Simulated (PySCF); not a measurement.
Gas-phase reaction: SnH4 + 2 SnHF3 = 3 SnH2F2

Energies from PySCF (xtb for GFN2), thermal terms from the rigid-rotor harmonic-oscillator model, ideal gas at 1 bar. † marks an energy on the PBE0/def2-TZVP geometry and frequencies; other levels use their own. MP2 and CCSD(T) freeze the core. All species are closed-shell singlets. Sn: scalar-relativistic def2 core potential, no spin-orbit coupling. SnHF3, SnH2F2: computed as isolated molecules; such fragments, hydroxides, amides, oligomers or adducts are transient or little studied in the gas. MP2 isn't extrapolated to the basis-set limit; its ΔH°(298 K) is -7.1 kJ in def2-SVP and -9.3 kJ in def2-TZVPP. CCSD(T) isn't extrapolated to the basis-set limit; its ΔH°(298 K) is -9.5 kJ in def2-SVP and -8.7 kJ in def2-TZVPP. The harmonic model lacks anharmonicity and excited electronic states, which grow with temperature; levels with a mode under 35 cm⁻¹ are left out.

ΔH° and ΔS° at 298 K: CCSD(T)/def2-SVP† -9 kJ, 23 J/K; CCSD(T)/def2-TZVPP† -9 kJ, 23 J/K; GFN2-xTB -41 kJ, 17 J/K; MP2/def2-TZVPP† -9 kJ, 23 J/K; PBE/def2-SVP -12 kJ, 21 J/K; PBE/def2-TZVP† -15 kJ, 23 J/K.

Question: With the heat capacities included, give log10 K (1 bar) at 500, 600, 800, 1600, 1800 K from CCSD(T)/def2-SVP†, CCSD(T)/def2-TZVPP†, GFN2-xTB, MP2/def2-TZVPP†, PBE/def2-SVP, PBE/def2-TZVP†.

Answer: 
```json
[
 {"T (K)": "500", "CCSD(T)/def2-SVP†": "2.2", "CCSD(T)/def2-TZVPP†": "2.1", "GFN2-xTB": "5.2", "MP2/def2-TZVPP†": "2.2", "PBE/def2-SVP": "2.3", "PBE/def2-TZVP†": "2.7"},
 {"T (K)": "600", "CCSD(T)/def2-SVP†": "2.0", "CCSD(T)/def2-TZVPP†": "1.9", "GFN2-xTB": "4.5", "MP2/def2-TZVPP†": "2.0", "PBE/def2-SVP": "2.1", "PBE/def2-TZVP†": "2.5"},
 {"T (K)": "800", "CCSD(T)/def2-SVP†": "1.8", "CCSD(T)/def2-TZVPP†": "1.7", "GFN2-xTB": "3.7", "MP2/def2-TZVPP†": "1.8", "PBE/def2-SVP": "1.8", "PBE/def2-TZVP†": "2.1"},
 {"T (K)": "1600", "CCSD(T)/def2-SVP†": "1.5", "CCSD(T)/def2-TZVPP†": "1.4", "GFN2-xTB": "2.4", "MP2/def2-TZVPP†": "1.5", "PBE/def2-SVP": "1.4", "PBE/def2-TZVP†": "1.6"},
 {"T (K)": "1800", "CCSD(T)/def2-SVP†": "1.4", "CCSD(T)/def2-TZVPP†": "1.4", "GFN2-xTB": "2.3", "MP2/def2-TZVPP†": "1.4", "PBE/def2-SVP": "1.4", "PBE/def2-TZVP†": "1.6"}
]
```
